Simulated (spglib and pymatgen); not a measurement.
```
SmInIr
1.0
    7.51842     0.00000     0.00000
   -3.75921     6.51114     0.00000
    0.00000     0.00000     4.04334
Sm In Ir
3 3 3
Direct
  0.59134   0.59134   0.00000
  0.00000   0.40866   0.00000
  0.40866   0.00000   0.00000
  0.00000   0.74787   0.50000
  0.74787   0.00000   0.50000
  0.25213   0.25213   0.50000
  0.00000   0.00000   0.00000
  0.66667   0.33333   0.50000
  0.33333   0.66667   0.50000
```

Q: Determine the space group and list the independent atoms.

A: Hexagonal, point group -6m2, Pearson symbol hP9; the primitive cell holds 9 atoms. Sites, in one of the equivalent choices of origin:

Space group P-62m (No. 189); a = b = 7.518 Å, c = 4.043 Å, α = β = 90.00°, γ = 120.00°

```json
[
 {"atom": "Sm", "site": "3f", "symmetry": "m2m", "x": "0.0000", "y": "0.4087", "z": "0.0000"},
 {"atom": "In", "site": "3g", "symmetry": "m2m", "x": "0.2521", "y": "0.2521", "z": "0.5000"},
 {"atom": "Ir", "site": "1a", "symmetry": "-62m", "x": "0.0000", "y": "0.0000", "z": "0.0000"},
 {"atom": "Ir", "site": "2d", "symmetry": "-6..", "x": "0.3333", "y": "0.6667", "z": "0.5000"}
]
```

Structure: Materials Project mp-21379, relaxed with DFT. Analysis: spglib and pymatgen, 0.01 Å.
